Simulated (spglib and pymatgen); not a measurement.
The cell below is in an arbitrary setting: basis, origin, orientation and order of atoms are not standard.

```
Tl2Ge2O7
1.0
   -1.71227    -6.12393     2.97463
   -0.65432    -5.76239    -3.95594
    3.97785    -9.09531     0.13276
Ge O Tl
4 14 4
Direct
  0.56127   0.15618   0.97804
  0.56127   0.65618   0.47804
  0.06127   0.15618   0.97804
  0.06127   0.65618   0.97804
  0.31127   0.80464   0.65381
  0.91281   0.40618   0.05227
  0.81127   0.90618   0.30227
  0.31127   0.40618   0.65381
  0.20973   0.90618   0.90381
  0.31127   0.00772   0.05227
  0.31127   0.40618   0.05227
  0.70973   0.40618   0.65381
  0.81127   0.90618   0.60304
  0.81127   0.90618   0.90381
  0.41281   0.90618   0.30227
  0.81127   0.50772   0.30227
  0.81127   0.30464   0.90381
  0.31127   0.40618   0.35304
  0.56127   0.15618   0.47804
  0.06127   0.65618   0.47804
  0.06127   0.15618   0.47804
  0.56127   0.65618   0.97804
```

Q: Reduce this cell to its standard setting and name the space group.

A: Cubic, point group m-3m, Pearson symbol cF88; the primitive cell holds 22 atoms. Sites, in one of the equivalent choices of origin:

Space group Fd-3m, origin choice 1 (No. 227); a = 9.928 Å, b = 9.928 Å, c = 9.928 Å, α = 90.00°, β = 90.00°, γ = 90.00°

```json
[
 {"atom": "Tl", "site": "16d", "symmetry": ".-3m", "x": "0.6250", "y": "0.6250", "z": "0.6250"},
 {"atom": "Ge", "site": "16c", "symmetry": ".-3m", "x": "0.1250", "y": "0.1250", "z": "0.1250"},
 {"atom": "O", "site": "8b", "symmetry": "-43m", "x": "0.5000", "y": "0.5000", "z": "0.5000"},
 {"atom": "O", "site": "48f", "symmetry": "2.mm", "x": "0.0000", "y": "0.0000", "z": "0.1992"}
]
```

Structure: Materials Project mp-755159, relaxed with DFT. By spglib and pymatgen, symprec 0.01 Å.
